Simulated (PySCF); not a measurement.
A run for PySCF: R-M06-2X/def2-TZVPP on C4H10O (SMILES CCOCC), a point of a torsion scan.

```python
from pyscf import gto, dft

mol = gto.M(
    atom='''
    C     2.35415957   -0.14756921    0.15881310
    C     0.95546372    0.44745503    0.09184122
    O     0.06091274   -0.43482232    0.73732512
    C    -1.15532967    0.14074085    1.14748310
    C    -2.08727155    0.51752819   -0.00366660
    H     2.65678888   -0.26886744    1.19522277
    H     2.36040782   -1.12355288   -0.31809454
    H     3.06086678    0.50379548   -0.34816350
    H     0.93928247    1.42760749    0.59371862
    H     0.66034464    0.59547085   -0.95765908
    H    -0.96036091    1.02920114    1.76979632
    H    -1.62722891   -0.62466561    1.76938073
    H    -3.04944130    0.82838453    0.39416507
    H    -2.23443545   -0.33971548   -0.65589016
    H    -1.67312041    1.33563642   -0.58835907
    ''',
    basis='def2-tzvpp',
    charge=0, spin=0, verbose=4, max_memory=1800)
mf = dft.RKS(mol, xc='m062x').density_fit(auxbasis='def2-universal-jkfit')
mf.grids.level = 4
mf.conv_tol = 1e-9
mf.max_cycle = 150
mf.kernel()
mf.dip_moment()
```

Q: What total energy does the run end on?

A: -233.6362 hartree.
